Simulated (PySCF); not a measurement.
Gas-phase reaction: 3 SiHCl + 3 SiH₃Cl ⇌ 2 SiH₃ + 2 H₃SiSiCl₃

Method: PySCF energies (xtb for GFN2) plus ideal-gas RRHO corrections (1 bar). † marks an energy on the PBE0/def2-TZVP geometry and frequencies; other levels use their own. MP2 freezes the core. 6-31G* has spherical d functions here. Open shells (unrestricted): SiH₃ (multiplicity 2); the rest are closed-shell singlets. GFN2 has no spin-polarisation term. B3LYP is the form with VWN-RPA correlation. SiHCl, H₃SiSiCl₃: computed as isolated molecules; such fragments, hydroxides, amides, oligomers or adducts are transient or little studied in the gas. MP2 isn't extrapolated to the basis-set limit; its ΔH°(298 K) is -311.2 kJ in def2-SVP and -307.5 kJ in def2-TZVPP. The harmonic model lacks anharmonicity and excited electronic states, which grow with temperature; levels with a mode under 35 cm⁻¹ are left out. Internal rotation in H₃SiSiCl₃ is treated as a harmonic vibration of one conformer, which makes the entropy rough.

ΔH° and ΔS° at 298 K: B3LYP/6-31G* -228 kJ, -324 J/K; BLYP/def2-TZVP† -188 kJ, -319 J/K; GFN2-xTB 0 kJ, -285 J/K; MP2/def2-SVP† -311 kJ, -319 J/K.

Problem. With the heat capacities included, give log10 K (1 bar) at 500, 600, 1000, 1400, 2000 K from B3LYP/6-31G*, BLYP/def2-TZVP†, GFN2-xTB, MP2/def2-SVP†.

Solution. 
```
T (K)  B3LYP/6-31G*  BLYP/def2-TZVP†  GFN2-xTB  MP2/def2-SVP†
-----  ------------  ---------------  --------  -------------
500             7.1              3.2     -14.7           16.1
600             3.3              0.1     -14.5           10.8
1000           -4.0             -5.9     -13.9            0.6
1400           -7.0             -8.2     -13.5           -3.6
2000           -9.0             -9.8     -13.0           -6.6
```
